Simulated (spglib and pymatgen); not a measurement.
This cell was written in a non-standard basis with a shifted origin.

```
RhSe2Cl7
1.0
    8.21869   -14.34458     0.00000
    6.83617   -14.34458    12.30160
   -6.83617     0.00000   -12.30160
Cl Rh Se
28 4 8
Direct
  0.47299   0.58040   0.87142
  0.70069   0.75600   0.91942
  0.20649   0.75020   0.75002
  0.61629   0.57380   0.28642
  0.70199   0.25960   0.89132
  0.19259   0.68060   0.92282
  0.50399   0.26360   0.98912
  0.90319   0.22260   0.16032
  0.79089   0.91240   0.86302
  0.71459   0.65860   0.57962
  0.20199   0.22980   0.36152
  0.70649   0.73020   0.23002
  0.21459   0.80560   0.22662
  0.93419   0.90580   0.27802
  0.29089   0.39920   0.84982
  0.70519   0.22660   0.25812
  0.40319   0.86440   0.30212
  0.69259   0.82760   0.56982
  0.00399   0.62180   0.84732
  0.11629   0.08700   0.29962
  0.20519   0.25640   0.78792
  0.67059   0.47660   0.58262
  0.43419   0.11920   0.99142
  0.23659   0.41060   0.46782
  0.17059   0.07560   0.68162
  0.73659   0.00960   0.56682
  0.20069   0.73600   0.39942
  0.97299   0.36700   0.15802
  0.64619   0.70760   0.43892
  0.14619   0.89340   0.12472
  0.76099   0.77860   0.71052
  0.26099   0.59280   0.02472
  0.08279   0.43490   0.41952
  0.73479   0.85050   0.93862
  0.82439   0.19330   0.37192
  0.17239   0.91290   0.98802
  0.58279   0.29290   0.77752
  0.23479   0.57330   0.16142
  0.67239   0.63570   0.21082
  0.32439   0.05130   0.72992
```

### Question
Determine the space group and list the independent atoms.

### Answer
Monoclinic, point group 2/m, Pearson symbol mP40; the primitive cell holds 40 atoms. Sites, in one of the equivalent choices of origin:

Space group P2₁/c (No. 14); a = 8.219 Å, b = 14.345 Å, c = 12.379 Å, α = γ = 90.00°, β = 96.41°

```tsv
atom	site	symmetry	x	y	z
Rh	4e	1	0.0429	0.9071	0.1003
Se	4e	1	0.2262	0.4290	0.3470
Se	4e	1	0.2253	0.8614	0.2565
Cl	4e	1	0.0317	0.7434	0.1190
Cl	4e	1	0.0935	0.8209	0.3939
Cl	4e	1	0.6653	0.4900	0.1682
Cl	4e	1	0.3074	0.2995	0.2744
Cl	4e	1	0.1983	0.5149	0.1999
Cl	4e	1	0.0784	0.0735	0.0894
Cl	4e	1	0.3100	0.8933	0.0406
```

The structure is the DFT-relaxed one (GGA, GGA+U or r2SCAN) of Materials Project entry mp-613545. Worked out with spglib and pymatgen to 0.01 Å.
